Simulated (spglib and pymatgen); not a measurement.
```cif
data_In3Tl3
_chemical_formula_sum 'Tl3 In3'
_space_group_name_H-M_alt 'R-3m :H'
_space_group_IT_number 166
_space_group_name_Hall '-R 3 2"'
_cell_length_a 3.41279
_cell_length_b 3.41279
_cell_length_c 16.72628
_cell_angle_alpha 90.000
_cell_angle_beta 90.000
_cell_angle_gamma 120.000
loop_
_atom_site_label
_atom_site_type_symbol
_atom_site_symmetry_multiplicity
_atom_site_Wyckoff_symbol
_atom_site_fract_x
_atom_site_fract_y
_atom_site_fract_z
_atom_site_occupancy
Tl1 Tl 3 b 0.00000 0.00000 0.50000 1
In1 In 3 a 0.00000 0.00000 0.00000 1
```

Q: Compute the powder pattern for Cu Kα radiation (λ = 1.54184 Å).

A: Simulated powder pattern, Cu Kα, λ = 1.54184 Å (kinematic, ideal powder, no thermal factors, no anomalous dispersion; the 30 strongest lines at most, above 1 %, up to 2θ = 90°):

```csv
2θ (°),d (Å),I/Imax (%),hkl
15.90,5.575,12,(0003)
30.72,2.910,7.9,(1 0 -1 1)
32.11,2.788,33,(0006)
32.12,2.787,100,(0 1 -1 2)
37.25,2.414,67,(1 0 -1 4)
40.74,2.215,3.9,(0 1 -1 5)
49.02,1.858,2.4,(1 0 -1 7)
53.70,1.707,24,(0 1 -1 8)
53.72,1.706,24,(1 1 -2 0)
56.39,1.632,3.3,(1 1 -2 3)
63.16,1.472,1.2,(0 2 -2 1)
63.96,1.456,14,(1 0 -1 10)
63.97,1.455,28,(1 1 -2 6)
63.98,1.455,14,(2 0 -2 2)
67.16,1.394,4.0,(0 0 0 12)
67.19,1.393,12,(0 2 -2 4)
75.66,1.257,1.5,(1 1 -2 9)
79.41,1.207,7.6,(2 0 -2 8)
87.52,1.115,1.1,(2 1 -3 1)
88.21,1.108,6.1,(0 1 -1 14)
88.23,1.107,6.1,(0 2 -2 10)
88.25,1.107,12,(1 2 -3 2)
```

Coordinates from mp-1216527 of the Materials Project (computed, not measured). Worked out with spglib and pymatgen to 0.01 Å.
